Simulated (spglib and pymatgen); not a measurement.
**Li₂Mg: one structure**

This cell was written in a non-standard basis with a shifted origin.

```
CELL_PARAMETERS angstrom
      3.29063     0.00000     0.00000
      0.00000     0.00000    -4.90307
      0.00000    14.84598     4.90307
ATOMIC_POSITIONS crystal
  Li 0.94544 0.94422 0.58631
  Li 0.94544 0.59885 0.74094
  Li 0.44544 0.09885 0.24094
  Li 0.44544 0.44422 0.08631
  Li 0.94544 0.93786 0.07995
  Li 0.44544 0.43786 0.57995
  Li 0.44544 0.78323 0.42532
  Li 0.94544 0.28323 0.92532
  Mg 0.94544 0.61408 0.25617
  Mg 0.44544 0.11408 0.75617
  Mg 0.44544 0.76800 0.91009
  Mg 0.94544 0.26800 0.41009
```

Q: What is the symmetry of this crystal? Give space group, standard cell and sites.

A: Orthorhombic, point group mmm, Pearson symbol oS12; the primitive cell holds 6 atoms. Sites, in one of the equivalent choices of origin:

Space group Cmcm (No. 63); a = 3.2906 Å, b = 14.8460 Å, c = 4.9031 Å, α = β = γ = 90.00°

| atom | site | symmetry | x | y | z |
|---|---|---|---|---|---|
| Li | 4c | m2m | 0.0000 | 0.5922 | 0.2500 |
| Li | 4c | m2m | 0.0000 | 0.2532 | 0.2500 |
| Mg | 4c | m2m | 0.0000 | 0.0770 | 0.7500 |

The structure is the DFT-relaxed one (GGA, GGA+U or r2SCAN) of Materials Project entry mp-976982. (spglib and pymatgen; tolerance 0.01 Å.)
